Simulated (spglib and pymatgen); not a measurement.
Space group F-43m (No. 216); a = b = c = 7.167 Å, α = β = γ = 90.00°

| atom | site | symmetry | x | y | z |
|---|---|---|---|---|---|
| Y | 4c | -43m | 0.2500 | 0.2500 | 0.2500 |
| Mg | 4a | -43m | 0.0000 | 0.0000 | 0.0000 |
| Cu | 16e | .3m | 0.6263 | 0.6263 | 0.6263 |

How many optical modes are there at Γ, of which symmetry, and which show in IR and Raman spectra?

Point group -43m, 6 atoms in the primitive cell, 18 modes. Γ = A1 + E + T1 + 4T2. Acoustic: T2. IR active: 3T2. Raman active: A1 + E + 3T2. Silent: T1. (Labels as in phonopy's character tables, standard setting.)

The structure is the DFT-relaxed one (GGA, GGA+U or r2SCAN) of Materials Project entry mp-13172. (spglib and pymatgen; tolerance 0.01 Å.)
